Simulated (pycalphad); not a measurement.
Source of the numbers: pycalphad with the COST 507 light-alloy database (1999); pressure 1 atm. The database dates from 1999; later assessments differ in places, in temperatures and in the compounds included. Phase fractions are per mole of atoms. Kinetics are ignored, which matters at the lower temperatures.

Question: Give the equilibrium state of Cu-23.85Al (at.%) at 700 K.

Answer: 
```
T = 700.00 K, P = 101325 Pa, N = 1 mol of atoms
G = -43850 J/mol, H = -4144 J/mol, S = 56.72 J/(mol K)  (SER reference)
chemical potentials (J/mol): Cu -34201, Al -74658
phase             fraction      x(Cu)      x(Al)
FCC_A1              0.5892     0.8100     0.1900
GAMMA_D83           0.4108     0.6919     0.3081
```

Question: Give the equilibrium state of Cu-23.85Al (at.%) at 850 K.

Answer: 
```
T = 850.00 K, P = 101325 Pa, N = 1 mol of atoms
G = -52844 J/mol, H = 1672 J/mol, S = 64.14 J/(mol K)  (SER reference)
chemical potentials (J/mol): Cu -44104, Al -80748
phase             fraction      x(Cu)      x(Al)
BCC_A2              0.9006     0.7693     0.2307
GAMMA_D83           0.0994     0.6911     0.3089
```

Database names, with the compositions (at.%) that they take in these runs: GAMMA_D83: Cu 69 Al 31. FCC_A1 is fcc; BCC_A2 is bcc.
